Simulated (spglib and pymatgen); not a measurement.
PtI4 in Pbca

Space group Pbca (No. 61); a = 6.934 Å, b = 13.395 Å, c = 15.914 Å, α = β = γ = 90.00°

| atom | site | symmetry | x | y | z |
|---|---|---|---|---|---|
| Pt | 8c | 1 | 0.4053 | 0.3271 | 0.3109 |
| I | 8c | 1 | 0.2213 | 0.4401 | 0.1848 |
| I | 8c | 1 | 0.2499 | 0.4459 | 0.4273 |
| I | 8c | 1 | 0.0855 | 0.2154 | 0.3068 |
| I | 8c | 1 | 0.0558 | 0.2094 | 0.0688 |

Do the factor-group analysis of the Γ-point phonons.

Point group mmm, 40 atoms in the primitive cell, 120 modes. Γ = 15Ag + 15B1g + 15B2g + 15B3g + 15Au + 15B1u + 15B2u + 15B3u. Acoustic: B1u + B2u + B3u. IR active: 14B1u + 14B2u + 14B3u. Raman active: 15Ag + 15B1g + 15B2g + 15B3g. Silent: 15Au. (Labels as in phonopy's character tables, standard setting.)

Structure: Materials Project mp-669496, relaxed with DFT. (spglib and pymatgen; tolerance 0.01 Å.)
